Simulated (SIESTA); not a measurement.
Band structure of V₃Re (P1, 4 atoms in the cell).

```xyz
4
Lattice="0.0000 3.0015 3.0015 3.0015 0.0000 3.0015 3.0015 3.0015 0.0000" Properties=species:S:1:pos:R:3 pbc="T T T"
V      4.4913     4.5484     4.5521
V      1.4942     1.5248     1.5139
V     -0.0297    -0.0591    -0.0612
Re     3.0486     2.9902     2.9996
```

Method: LDA PW92, numerical atomic orbitals DZP, PseudoDojo LDA standard norm-conserving potentials (rewritten from UPF to PSML) in SIESTA.

Settings: XC.functional = LDA; XC.authors = PW92; potentials = PseudoDojo LDA standard; PAO.BasisSize = DZP; PAO.EnergyShift = 0.01 Ry; MeshCutoff = 400 Ry; kgrid.MonkhorstPack = 5 5 5; OccupationFunction = MP; OccupationMPOrder = 0; ElectronicTemperature = 100 meV; MaxSCFIterations = 150; SCF.Mixer.Method = Pulay; SCF.Mixer.Weight = 0.2; SCF.Mixer.History = 6.

The starting cell comes from a database of computed structures (which also holds hypothetical and non-ambient phases and stackings), without a prior relaxation at this level. Its atoms were displaced at random from the sites of space group no. 225. Spin-orbit coupling is off. Spin polarisation is off. Values carry the incompleteness of an atom-centred basis.

Levels in eV from the Fermi level, bands 24 to 29:
| point | 24 | 25 | 26 | 27 | 28 | 29 |
|---|---|---|---|---|---|---|
| Γ | -1.17 | -1.15 | 0.03 | 0.09 | 0.11 | 2.22 |
| X | -0.75 | 0.36 | 0.48 | 0.60 | 0.73 | 1.38 |
| W | -1.01 | -0.64 | -0.44 | -0.38 | -0.24 | 1.47 |
| K | -1.03 | -0.34 | -0.17 | -0.09 | 0.35 | 1.03 |
| L | -1.50 | -1.47 | -0.92 | -0.86 | -0.83 | 2.13 |
| U | -1.02 | -0.35 | -0.19 | -0.07 | 0.36 | 1.03 |

Bands cross the Fermi level along this path, so the cell is metallic at this level.

Higher empty bands are left out: an atom-centred basis made for the valence describes them poorly.
